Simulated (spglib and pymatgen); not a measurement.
Space group P-3m1 (No. 164); a = b = 4.090 Å, c = 7.609 Å, α = β = 90.00°, γ = 120.00°

```json
[
 {"atom": "Tm", "site": "1a", "symmetry": "-3m.", "x": "0.0000", "y": "0.0000", "z": "0.0000"},
 {"atom": "I", "site": "2d", "symmetry": "3m.", "x": "0.3333", "y": "0.6667", "z": "0.2492"}
]
```

Q: Describe the stacking of atomic layers parallel to (012) and the surface mesh of an ideal cut.

A: Surface mesh 4.090 Å × 10.397 Å, angle 90.0°, area 42.52 Å². The stacking repeats (up to a lateral shift) every 2.593 Å. Layers (atoms within 0.1 Å grouped), per mesh:

```json
[
 {"layer": "1", "height (Å)": "0.00", "atoms": "I", "gap to next (Å)": "0.43"},
 {"layer": "2", "height (Å)": "0.43", "atoms": "Tm", "gap to next (Å)": "0.43"},
 {"layer": "3", "height (Å)": "0.86", "atoms": "I", "gap to next (Å)": "1.74"}
]
```

Structure: Materials Project mp-29671, relaxed with DFT. By spglib and pymatgen, symprec 0.01 Å.
